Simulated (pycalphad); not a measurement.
# Effect of Ti content in Mo-Ti

CALPHAD calculation (pycalphad, COST 507 light-alloy database (1999)), 1 atm. The data set is of 1999 and partly superseded. Phase fractions are per mole of atoms. Diffusion is slow at the low end, where real alloys seldom reach equilibrium.

| alloy | liquidus (K) | first solid | solidus (K) | phases at 1050 K |
|---|---|---|---|---|
| Mo-11.95Ti (at.%) | 2809 | bcc | 2760 | bcc 1.00 |
| Mo-17.92Ti (at.%) | 2763 | bcc | 2689 | bcc 1.00 |
| Mo-23.9Ti (at.%) | 2714 | bcc | 2617 | bcc 1.00 |
| Mo-47.8Ti (at.%) | 2493 | bcc | 2347 | bcc 1.00 |
| Mo-71.7Ti (at.%) | 2231 | bcc | 2128 | bcc 1.00 |
